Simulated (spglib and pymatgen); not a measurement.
Space group P4/mmm (No. 123); a = b = 3.997 Å, c = 10.588 Å, α = β = γ = 90.00°

| atom | site | symmetry | x | y | z |
|---|---|---|---|---|---|
| La | 1a | 4/mmm | 0.0000 | 0.0000 | 0.0000 |
| Pr | 1d | 4/mmm | 0.5000 | 0.5000 | 0.5000 |
| Mn | 4i | 2mm. | 0.0000 | 0.5000 | 0.2506 |
| Si | 2h | 4mm | 0.5000 | 0.5000 | 0.1286 |
| Si | 2g | 4mm | 0.0000 | 0.0000 | 0.3736 |

Expand the sites to the full conventional cell.

10 atoms, in fractional coordinates:

| atom | x | y | z |
|---|---|---|---|
| La | 0.0000 | 0.0000 | 0.0000 |
| Pr | 0.5000 | 0.5000 | 0.5000 |
| Mn | 0.0000 | 0.5000 | 0.2506 |
| Mn | 0.0000 | 0.5000 | 0.7494 |
| Mn | 0.5000 | 0.0000 | 0.2506 |
| Mn | 0.5000 | 0.0000 | 0.7494 |
| Si | 0.5000 | 0.5000 | 0.1286 |
| Si | 0.5000 | 0.5000 | 0.8714 |
| Si | 0.0000 | 0.0000 | 0.3736 |
| Si | 0.0000 | 0.0000 | 0.6264 |

Coordinates from mp-1222827 of the Materials Project (computed, not measured). By spglib and pymatgen, symprec 0.01 Å.
